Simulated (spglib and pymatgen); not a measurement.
VCu₃Te₄: a form to analyse

An unreduced description of a crystal follows.

```cif
data_Cu3Te4V
_chemical_formula_sum 'Cu3 Te4 V1'
_space_group_name_H-M_alt 'P 1'
_space_group_IT_number 1
_cell_length_a 5.89521
_cell_length_b 5.89521
_cell_length_c 10.21080
_cell_angle_alpha 54.736
_cell_angle_beta 125.264
_cell_angle_gamma 90.000
loop_
_space_group_symop_operation_xyz
  'x, y, z'
loop_
_atom_site_label
_atom_site_type_symbol
_atom_site_fract_x
_atom_site_fract_y
_atom_site_fract_z
_atom_site_occupancy
Cu1 Cu 0.92117 0.19893 0.11421 1
Cu2 Cu 0.42117 0.69893 0.11421 1
Cu3 Cu 0.92117 0.69893 0.61421 1
Te1 Te 0.42117 0.19893 0.86326 1
Te2 Te 0.91927 0.70083 0.86326 1
Te3 Te 0.92307 0.19893 0.36516 1
Te4 Te 0.42117 0.69703 0.36516 1
V1 V 0.42117 0.19893 0.11421 1
```

Question: Reduce this cell to its standard setting and name the space group.

Answer: Cubic, point group -43m, Pearson symbol cP8; the primitive cell holds 8 atoms. Sites, in one of the equivalent choices of origin:

Space group P-43m (No. 215); a = b = c = 5.8952 Å, α = β = γ = 90.00°

```csv
atom,site,symmetry,x,y,z
V,1a,-43m,0.0000,0.0000,0.0000
Cu,3d,-42.m,0.0000,0.0000,0.5000
Te,4e,.3m,0.2510,0.2510,0.2510
```

Coordinates from mp-991652 of the Materials Project (computed, not measured). Worked out with spglib and pymatgen to 0.01 Å.
